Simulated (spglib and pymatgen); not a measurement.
Total pair distribution g(r) of the ideal crystal, all pairs weighted alike, broadened by a Gaussian of σ = 0.08 Å:

```
r (Å)  g(r)
-----  ----
2.7    0.00
2.8    0.06
2.9    1.30
3.0    6.17
3.1    6.13
3.2    1.28
3.3    0.14
3.4    1.30
3.5    4.04
3.6    2.63
3.7    0.36
3.8    0.01
3.9    0.00
4.0    0.00
4.1    0.00
4.2    0.00
4.3    0.00
4.4    0.00
4.5    0.00
4.6    0.00
4.7    0.01
4.8    0.30
4.9    2.41
5.0    4.12
5.1    1.48
5.2    0.11
5.3    0.00
5.4    0.00
5.5    0.00
5.6    0.06
5.7    1.17
5.8    5.20
5.9    4.91
6.0    1.73
```

### Question
To which candidate does the pair distribution belong?
(A) Li2O, Fm-3m (No. 225), a = b = c = 4.6537 Å, α = β = γ = 90.00°
(B) PbS, Cmcm (No. 63), a = 4.1599 Å, b = 11.9826 Å, c = 4.2793 Å, α = β = γ = 90.00°
(C) LiPb, Pm-3m (No. 221), a = b = c = 3.5263 Å, α = β = γ = 90.00°
(D) PbSe, Cmcm (No. 63), a = 4.3098 Å, b = 12.2679 Å, c = 4.4505 Å, α = β = γ = 90.00°

### Answer
C, LiPb, Pm-3m (No. 221), a = b = c = 3.5263 Å, α = β = γ = 90.00°

Other candidates: PbSe, DFT-relaxed, Materials Project mp-1063670; PbS, DFT-relaxed, Materials Project mp-1018115; Li2O, DFT-relaxed, Materials Project mp-1960.

Coordinates from mp-2314 of the Materials Project (computed, not measured). Analysis: spglib and pymatgen, 0.01 Å.
